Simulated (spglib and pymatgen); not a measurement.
## Cs$_{2}$NaInF$_{6}$ in Fm-3m

Space group Fm-3m (No. 225); a = b = c = 8.873 Å, α = β = γ = 90.00°

```json
[
 {"atom": "Cs", "site": "8c", "symmetry": "-43m", "x": "0.2500", "y": "0.2500", "z": "0.2500"},
 {"atom": "Na", "site": "4b", "symmetry": "m-3m", "x": "0.5000", "y": "0.5000", "z": "0.5000"},
 {"atom": "In", "site": "4a", "symmetry": "m-3m", "x": "0.0000", "y": "0.0000", "z": "0.0000"},
 {"atom": "F", "site": "24e", "symmetry": "4m.m", "x": "0.0000", "y": "0.0000", "z": "0.2365"}
]
```

Problem. Do the factor-group analysis of the Γ-point phonons.

Solution. Point group m-3m, 10 atoms in the primitive cell, 30 modes. Γ = A1g + Eg + T1g + 2T2g + 5T1u + T2u. Acoustic: T1u. IR active: 4T1u. Raman active: A1g + Eg + 2T2g. Silent: T1g + T2u. (Labels as in phonopy's character tables, standard setting.)

Structure: Materials Project mp-13898, relaxed with DFT. Analysis: spglib and pymatgen, 0.01 Å.
